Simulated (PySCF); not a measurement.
Gas-phase reaction: Si(NH2)4 + c-Si3H6 = H3SiNH2 + 3 HSiNH2

Computed with PySCF (xtb for GFN2) and rigid-rotor harmonic-oscillator thermochemistry at 1 bar. † marks an energy on the PBE0/def2-TZVP geometry and frequencies; other levels use their own. MP2 and CCSD(T) freeze the core. 6-31G* has spherical d functions here. All species are closed-shell singlets. Si(NH2)4, c-Si3H6, H3SiNH2, HSiNH2: computed as isolated molecules; such fragments, hydroxides, amides, oligomers or adducts are transient or little studied in the gas. MP2 isn't extrapolated to the basis-set limit; its ΔH°(298 K) is 366.4 kJ in def2-SVP and 413.2 kJ in def2-TZVPP. CCSD(T) isn't extrapolated to the basis-set limit. The harmonic model lacks anharmonicity and excited electronic states, which grow with temperature; levels with a mode under 35 cm⁻¹ are left out. Internal rotation in Si(NH2)4, H3SiNH2, HSiNH2 is treated as a harmonic vibration of one conformer, which makes the entropy rough.

ΔH° and ΔS° at 298 K: BLYP/def2-TZVP† 293 kJ, 357 J/K; CCSD(T)/def2-SVP† 326 kJ, 357 J/K; GFN2-xTB 200 kJ, 341 J/K; HF/6-31G* 321 kJ, 370 J/K; MP2/def2-SVP† 366 kJ, 357 J/K; PBE/def2-SVP 370 kJ, 349 J/K.

Problem. With the heat capacities included, give log10 K (1 bar) at 500, 800, 1000, 1400, 2000 K from BLYP/def2-TZVP†, CCSD(T)/def2-SVP†, GFN2-xTB, HF/6-31G*, MP2/def2-SVP†, PBE/def2-SVP.

Solution. 
```
T (K)  BLYP/def2-TZVP†  CCSD(T)/def2-SVP†  GFN2-xTB  HF/6-31G*  MP2/def2-SVP†  PBE/def2-SVP
-----  ---------------  -----------------  --------  ---------  -------------  ------------
500              -12.1              -15.6      -3.3      -14.4          -19.9         -20.7
800               -1.2               -3.3       4.1       -2.2           -6.0          -6.7
1000               2.4                0.6       6.5        1.7           -1.5          -2.1
1400               6.3                5.0       9.1        6.0            3.5           2.9
2000               9.0                8.2      10.8        9.1            7.1           6.5
```
